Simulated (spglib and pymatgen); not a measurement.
```cif
data_GeSb7Zr4
_chemical_formula_sum 'Zr4 Ge1 Sb7'
_space_group_name_H-M_alt 'Pm'
_space_group_IT_number 6
_space_group_name_Hall 'P -2y'
_cell_length_a 7.33006
_cell_length_b 3.98844
_cell_length_c 9.66200
_cell_angle_alpha 90.000
_cell_angle_beta 90.427
_cell_angle_gamma 90.000
loop_
_atom_site_label
_atom_site_type_symbol
_atom_site_symmetry_multiplicity
_atom_site_Wyckoff_symbol
_atom_site_fract_x
_atom_site_fract_y
_atom_site_fract_z
_atom_site_occupancy
Zr1 Zr 1 a 0.75797 0.00000 0.33998 1
Zr2 Zr 1 a 0.26449 0.00000 0.16871 1
Zr3 Zr 1 b 0.24091 0.50000 0.65818 1
Zr4 Zr 1 b 0.74040 0.50000 0.83484 1
Ge1 Ge 1 a 0.36818 0.00000 0.45557 1
Sb1 Sb 1 a 0.43048 0.00000 0.84972 1
Sb2 Sb 1 a 0.92664 0.00000 0.64419 1
Sb3 Sb 1 b 0.57170 0.50000 0.15007 1
Sb4 Sb 1 b 0.08213 0.50000 0.35930 1
Sb5 Sb 1 a 0.86982 0.00000 0.04598 1
Sb6 Sb 1 b 0.61255 0.50000 0.53804 1
Sb7 Sb 1 b 0.13472 0.50000 0.95540 1
```

Q: Decompose the zone-centre vibrations into irreducible representations and say which are IR or Raman active.

A: Point group m, 12 atoms in the primitive cell, 36 modes. Γ = 24A' + 12A''. Acoustic: 2A' + A''. IR active: 22A' + 11A''. Raman active: 22A' + 11A''. Silent: none. (Labels as in phonopy's character tables, standard setting.)

Structure: Materials Project mp-1215353, relaxed with DFT. By spglib and pymatgen, symprec 0.01 Å.
